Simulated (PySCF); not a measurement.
Gas-phase reaction: 2 AlO → 2 Al + O₂

Computed with PySCF (xtb for GFN2) and rigid-rotor harmonic-oscillator thermochemistry at 1 bar. Table values come from the NASA 1993 polynomials. † marks an energy on the PBE0/def2-TZVP geometry and frequencies; other levels use their own. 6-31G* has spherical d functions here. Open shells (unrestricted): AlO (multiplicity 2), Al (multiplicity 2), O₂ (multiplicity 3). GFN2 has no spin-polarisation term. Spin-orbit splitting is ignored; it lowers the true energy and changes the entropy of Al. B3LYP is the form with VWN-RPA correlation. For this reaction the table lies outside the span of B3LYP, M06-2X, PBE0, r2SCAN, ωB97M-V, ωB97X-V in their largest bases here; which side is off was not settled. The table's entry may be an old estimate for AlO (not checked at source).

```tsv
level	ΔH°(298 K), kJ
table	525.5
B3LYP/6-31G*	438.7
BLYP/def2-TZVP†	516.0
GFN2-xTB	?
M06-2X/def2-TZVP†	?
PBE0/def2-QZVP†	?
PBE0/def2-SVP†	?
PBE0/def2-TZVP	454.0
r2SCAN/def2-TZVP†	507.6
ωB97X-V/def2-TZVP†	459.1
```

**Question.** Some entries are withheld; supply them.

**Answer.** 
- GFN2-xTB, ΔH°(298 K), kJ: 1243.2
- M06-2X/def2-TZVP†, ΔH°(298 K), kJ: 494.8
- PBE0/def2-QZVP†, ΔH°(298 K), kJ: 462.9
- PBE0/def2-SVP†, ΔH°(298 K), kJ: 409.0
